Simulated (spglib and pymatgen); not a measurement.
Simulated powder pattern, Co Kα, λ = 1.79026 Å (kinematic, ideal powder, no thermal factors, no anomalous dispersion; the 14 strongest lines at most, above 1 %, up to 2θ = 90°):

```
2θ (°)  I/Imax (%)
------  ----------
33.18           23
35.30           34
38.50           12
40.37           23
42.55          100
53.22           30
54.99           16
62.29          9.4
68.34           25
69.64           15
74.65          6.7
80.56           11
83.70          8.7
85.15          9.3
```

### Question
Which structure gives this pattern?
A. CeTiGe, I4/mmm (No. 139), a = b = 4.0767 Å, c = 15.8240 Å, α = β = γ = 90.00°
B. TiGeSb, P4/nmm, origin choice 1 (No. 129), a = b = 3.6999 Å, c = 8.2551 Å, α = β = γ = 90.00°
C. TbTiGe, I4/mmm (No. 139), a = b = 4.0306 Å, c = 15.3883 Å, α = β = γ = 90.00°
D. PrTiGe3, P6₃/mmc (No. 194), a = b = 6.2706 Å, c = 5.9050 Å, α = β = 90.00°, γ = 120.00°

### Answer
D, PrTiGe3, P6₃/mmc (No. 194), a = b = 6.2706 Å, c = 5.9050 Å, α = β = 90.00°, γ = 120.00°

Other candidates: CeTiGe, DFT-relaxed, Materials Project mp-1077736; TiGeSb, DFT-relaxed, Materials Project mp-1076973; TbTiGe, DFT-relaxed, Materials Project mp-10078.

Structure: Materials Project mp-1206304, relaxed with DFT. Analysis: spglib and pymatgen, 0.01 Å.
